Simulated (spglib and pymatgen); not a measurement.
Space group P6₃/mmc (No. 194); a = 5.2947 Å, b = 5.2947 Å, c = 8.3155 Å, α = 90.00°, β = 90.00°, γ = 120.00°

| atom | site | symmetry | x | y | z |
|---|---|---|---|---|---|
| Hf | 4f | 3m. | 0.6667 | 0.3333 | 0.0672 |
| Al | 6h | mm2 | 0.1695 | 0.3391 | 0.2500 |
| Pd | 2a | -3m. | 0.0000 | 0.0000 | 0.0000 |

### Question
List the strongest reflections for Co Kα radiation (λ = 1.79026 Å).

### Answer
Simulated powder pattern, Co Kα, λ = 1.79026 Å (kinematic, ideal powder, no thermal factors, no anomalous dispersion; the 30 strongest lines at most, above 1 %, up to 2θ = 90°):

```csv
2θ (°),I/Imax (%),hkl
22.51,5.6,(1 0 -1 0)
24.87,38,(0002)
25.76,30,(1 0 -1 1)
39.52,100,(1 1 -2 0)
44.34,77,(1 0 -1 3)
45.96,4.2,(2 0 -2 0)
47.26,88,(1 1 -2 2)
47.78,24,(2 0 -2 1)
51.01,1.8,(0004)
56.43,7.4,(1 0 -1 4)
60.89,16,(2 0 -2 3)
63.69,6.2,(2 1 -3 1)
69.85,12,(1 0 -1 5)
71.08,1.5,(2 0 -2 4)
71.70,19,(3 0 -3 0)
75.05,35,(2 1 -3 3)
77.21,22,(3 0 -3 2)
80.46,1.8,(0006)
83.35,15,(2 0 -2 5)
84.51,5.1,(2 1 -3 4)
84.87,7.4,(1 0 -1 6)
85.10,19,(2 2 -4 0)
```

Structure: Materials Project mp-1223870, relaxed with DFT. By spglib and pymatgen, symprec 0.01 Å.
